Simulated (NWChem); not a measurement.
System: C2H3ClF2Si; SMILES F/C=C\[Si@H](F)Cl

Here is an NWChem input.

```
start job
memory heap 200 mb stack 900 mb global 1100 mb
geometry units angstroms noautosym nocenter noautoz
  F     -0.184530     2.625470    -0.808091
  C     -0.267014     2.242931     0.459318
  C     -0.345918     0.963646     0.823768
  Si    -0.332344    -0.459918    -0.352008
  F     -1.832957    -1.045040    -0.525756
  Cl     0.794133    -1.966460     0.479365
  H     -0.261351     3.099594     1.142700
  H     -0.412273     0.773424     1.899381
  H      0.187903    -0.138958    -1.697209
end
basis spherical
  * library def2-svp
end
dft
  xc b3lyp
  iterations 150
end
cosmo
  do_cosmo_smd true
  solvent etoac
end
task dft energy
```

All runs use the structure optimised with PBE0/def2-SVP. Solvent: ethyl acetate.

Level: B3LYP/def2-SVP with SMD (1 M gas to 1 M solution), gas-phase geometry. Reactions with the solvent are ignored.

Q: What results follow from this input? (B3LYP/def2-SVP, SMD on the gas-phase geometry.) Quantities: solvation free energy (kcal/mol); cavity-dispersion-structure term (kcal/mol); dipole in solution (D).

A: 
* **solvation free energy (kcal/mol)**: -3.3
* **cavity-dispersion-structure term (kcal/mol)**: 0.0
* **dipole in solution (D)**: 2.99
